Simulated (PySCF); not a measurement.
PySCF input for BeF, SMILES [Be+][F], charge +1, PBE-D3(BJ)/def2-TZVPD. The structure is a stationary point at PBE-D3(BJ)/def2-TZVPD. The multiplicity is an assumed one; other spin states were not compared.

```python
import numpy as np
from pyscf import gto, scf, dft, df
from pyscf.hessian import thermo

mol = gto.M(
    atom='''
    Be    0.00000000    0.00000000   -0.92076492
    F     0.00000000    0.00000000    0.40922886
    ''',
    basis='def2-TZVPD',
    charge=1,
    spin=0,
    max_memory=1600,
    verbose=3,
)
mf = dft.RKS(mol, xc='pbe').density_fit(auxbasis='def2-universal-jkfit')
mf.disp = 'd3bj'
mf.grids.level = 3
mf.conv_tol = 1e-11
mf.max_cycle = 100
mf.kernel()

# [left out here: the lines that compute and print the analytic Hessian (its translational invariance restored by hand, since the grid's response is missing), thermochemistry and intensities]
```

Output:

```
converged SCF energy = -114.190509244635

WARN: DFTD3 does not support analytical Hessian, using finite difference


WARN: Mole.unit (angstrom) is changed to Bohr

Mode                                 0
Irrep
Freq [cm^-1]                     1380.9783
Reduced mass [au]                  10.8465
Force const [Dyne/A]               12.1875
Char temp [K]                    1986.9203
Normal mode                   x     y     z
       0  Be                 0.00  0.00  0.27
       1   F                 0.00  0.00 -0.13
temperature 298.1500 [K]
pressure 101325.00 [Pa]
Rotational constants [GHz] inf 46.74047 46.74047
Symmetry number 1
Zero-point energy (ZPE) 0.00315 [Eh]   8260.084 [J/mol]
                           tot       elec      trans        rot        vib
Entropy [J/mol/K]       199.360      0.000    150.309     48.970      0.081
Cv [J/mol/K]             21.258      0.000     12.472      8.314      0.472
Cp [J/mol/K]             29.573      0.000     20.786      8.314      0.472
Internal energy [J/mol]                      3718.434   2478.956   8281.188
Internal energy [Eh]   -114.18499  -114.19051
Enthalpy [J/mol]                             6197.391   2478.956   8281.188
Enthalpy [Eh]          -114.18405
Gibbs free energy [J/mol]                  -38617.165 -12121.347   8256.920
Gibbs free energy [Eh] -114.20669
mode   freq/cm-1   IR/(km/mol)
   1     1380.98       223.954
max |gradient| / (hartree/bohr): 8.145971289077356e-05
APT charges: [ 1.4944 -0.4944]
```

Self-consistency was reached.
